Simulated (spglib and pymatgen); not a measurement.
**CoAs in Pnma**

```cif
data_As4Co4
_chemical_formula_sum 'Co4 As4'
_space_group_name_H-M_alt 'Pnma'
_space_group_IT_number 62
_space_group_name_Hall '-P 2ac 2n'
_cell_length_a 5.21904
_cell_length_b 3.45631
_cell_length_c 5.85275
_cell_angle_alpha 90.000
_cell_angle_beta 90.000
_cell_angle_gamma 90.000
loop_
_atom_site_label
_atom_site_type_symbol
_atom_site_symmetry_multiplicity
_atom_site_Wyckoff_symbol
_atom_site_fract_x
_atom_site_fract_y
_atom_site_fract_z
_atom_site_occupancy
Co1 Co 4 c 0.00126 0.75000 0.20468 1
As1 As 4 c 0.20315 0.25000 0.41404 1
```

**Question.** How many optical modes are there at Γ, of which symmetry, and which show in IR and Raman spectra?

**Answer.** Point group mmm, 8 atoms in the primitive cell, 24 modes. Γ = 4Ag + 2B1g + 4B2g + 2B3g + 2Au + 4B1u + 2B2u + 4B3u. Acoustic: B1u + B2u + B3u. IR active: 3B1u + B2u + 3B3u. Raman active: 4Ag + 2B1g + 4B2g + 2B3g. Silent: 2Au. (Labels as in phonopy's character tables, standard setting.)

Coordinates from mp-583 of the Materials Project (computed, not measured). (spglib and pymatgen; tolerance 0.01 Å.)
